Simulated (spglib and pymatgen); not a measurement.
An unreduced description of a crystal follows.

```xyz
12
Lattice="-0.5668 0.1072 -9.7525 -2.9337 -3.5128 8.7228 -7.0889 -1.9719 6.4269" Properties=species:S:1:pos:R:3 pbc="T T T"
Co    -4.9717    -2.6200    -2.2099
Co    -8.2256    -3.7133     5.8935
Co    -8.2502    -2.9873     3.3964
Co    -5.8747    -3.8172     9.3905
V     -3.1464    -0.9267    -1.6571
V     -4.3208    -1.3468     2.5880
V     -6.0114    -3.0236     2.0969
V     -1.0627    -0.2851    -5.5073
Zr    -3.5110    -1.7125    -4.5384
Zr    -5.9540    -2.2746     4.9933
Zr    -8.6122    -4.3592     8.6885
Zr    -3.6681    -3.1879     0.2433
```

Task: Reduce this cell to its standard setting and name the space group.

Result: Orthorhombic, point group mm2, Pearson symbol oS24; the primitive cell holds 12 atoms. Sites, in one of the equivalent choices of origin:

Space group Amm2 (No. 38); a = 8.3984 Å, b = 5.1479 Å, c = 8.5526 Å, α = β = γ = 90.00°

```json
[
 {"atom": "Zr", "site": "4c", "symmetry": ".m.", "x": "0.3185", "y": "0.0000", "z": "0.6737"},
 {"atom": "Zr", "site": "4c", "symmetry": ".m.", "x": "0.1980", "y": "0.0000", "z": "0.3371"},
 {"atom": "V", "site": "2b", "symmetry": "mm2", "x": "0.5000", "y": "0.5000", "z": "0.6479"},
 {"atom": "V", "site": "4d", "symmetry": "m..", "x": "0.0000", "y": "0.2522", "z": "0.0885"},
 {"atom": "V", "site": "2a", "symmetry": "mm2", "x": "0.0000", "y": "0.0000", "z": "0.8305"},
 {"atom": "Co", "site": "4c", "symmetry": ".m.", "x": "0.2520", "y": "0.0000", "z": "0.0048"},
 {"atom": "Co", "site": "4e", "symmetry": "m..", "x": "0.5000", "y": "0.2446", "z": "0.4072"}
]
```

Structure: Materials Project mp-1215324, relaxed with DFT. Analysis: spglib and pymatgen, 0.01 Å.
